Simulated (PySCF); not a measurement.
Gas-phase reaction: 4 AlF2 + AlH2Cl = AlClF2 + 2 AlF3 + 2 AlH

Method: PySCF energies (xtb for GFN2) plus ideal-gas RRHO corrections (1 bar). † marks an energy on the PBE0/def2-TZVP geometry and frequencies; other levels use their own. CCSD(T) freezes the core. 6-31G* has spherical d functions here. Open shells (unrestricted): AlF2 (multiplicity 2); the rest are closed-shell singlets. GFN2 has no spin-polarisation term. AlH2Cl: computed as isolated molecules; such fragments, hydroxides, amides, oligomers or adducts are transient or little studied in the gas. CCSD(T) isn't extrapolated to the basis-set limit.

```csv
level,"ΔH°(298 K), kJ"
CCSD(T)/def2-TZVPP†,-273
GFN2-xTB,64
HF/6-31G*,-163
HF/def2-TZVP†,-133
PBE/def2-TZVP†,___
PBE0/def2-QZVP†,___
ωB97M-V/def2-TZVP†,___
```

Complete the blanks.


- PBE/def2-TZVP†, ΔH°(298 K), kJ: -189
- PBE0/def2-QZVP†, ΔH°(298 K), kJ: -198
- ωB97M-V/def2-TZVP†, ΔH°(298 K), kJ: -288
